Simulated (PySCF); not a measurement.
Gas-phase reaction: (CH3)3Si + C3H7 (n-propyl) ⇌ vinylsilane + C4H10 (isobutane)

Method: PySCF energies plus ideal-gas RRHO corrections (1 bar). † marks an energy on the PBE0/def2-TZVP geometry and frequencies; other levels use their own. MP2 freezes the core. 6-31G* has spherical d functions here. Open shells (unrestricted): (CH3)3Si (multiplicity 2), C3H7 (n-propyl) (multiplicity 2); the rest are closed-shell singlets. B3LYP is the form with VWN-RPA correlation. (CH3)3Si: computed as isolated molecules; such fragments, hydroxides, amides, oligomers or adducts are transient or little studied in the gas. MP2 isn't extrapolated to the basis-set limit.

| level | ΔH°(298 K), kJ |
|---|---|
| B3LYP/def2-TZVP† | (withheld) |
| BLYP/def2-TZVP† | -158 |
| HF/6-31G* | (withheld) |
| HF/def2-TZVP† | -96 |
| M06-2X/def2-TZVP† | (withheld) |
| MP2/def2-TZVPP† | (withheld) |
| PBE/def2-SVP | -154 |
| PBE/def2-TZVP† | -140 |
| PBE0/def2-TZVP | -133 |
| ωB97M-V/def2-TZVP† | -169 |

Question: What belongs in the gaps?

Answer: 
- B3LYP/def2-TZVP†, ΔH°(298 K), kJ: -155
- HF/6-31G*, ΔH°(298 K), kJ: -98
- M06-2X/def2-TZVP†, ΔH°(298 K), kJ: -154
- MP2/def2-TZVPP†, ΔH°(298 K), kJ: -169
